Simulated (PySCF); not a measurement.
Gas-phase reaction: 2 Al(CH3)2F + 2 F + C4H8 (isobutene) = 2 AlF2 + 2 C4H10 (isobutane)

Computed with PySCF and rigid-rotor harmonic-oscillator thermochemistry at 1 bar. † marks an energy on the PBE0/def2-TZVP geometry and frequencies; other levels use their own. MP2 and CCSD(T) freeze the core. 6-31G* has spherical d functions here. Open shells (unrestricted): F (multiplicity 2, electronic degeneracy 6), AlF2 (multiplicity 2); the rest are closed-shell singlets. Spin-orbit splitting is ignored; it lowers the true energy and changes the entropy of F. Methyl groups turn as free rotors in Al(CH3)2F. Al(CH3)2F: computed as isolated molecules; such fragments, hydroxides, amides, oligomers or adducts are transient or little studied in the gas. MP2 isn't extrapolated to the basis-set limit; its ΔH°(298 K) is -787.5 kJ in def2-SVP and -817.5 kJ in def2-TZVPP. CCSD(T) isn't extrapolated to the basis-set limit. The harmonic model lacks anharmonicity and excited electronic states, which grow with temperature; levels with a mode under 35 cm⁻¹ are left out. Internal rotation in C4H8 (isobutene), C4H10 (isobutane) is treated as a harmonic vibration of one conformer, which makes the entropy rough.

| level | ΔE electronic, kJ | ΔH°(298 K), kJ | ΔS°(298 K), J/K | ΔG°(1400 K), kJ |
|---|---|---|---|---|
| BLYP/def2-TZVP† | -781 | -745 | -161 | -493 |
| CCSD(T)/def2-SVP† | -757 | -720 | -161 | -468 |
| HF/6-31G* | -621 | -580 | -161 | -328 |
| M06-2X/def2-TZVP† | -793 | -756 | -161 | -504 |
| MP2/def2-SVP† | -824 | -787 | -161 | -536 |
| MP2/def2-TZVPP† | -854 | -818 | -161 | -566 |
| PBE/def2-SVP | -812 | -777 | -162 | -523 |
| PBE/def2-TZVP† | -818 | -781 | -161 | -530 |
ΔH° is lowest at MP2/def2-TZVPP† and highest at HF/6-31G*. No reference value is set beside these.
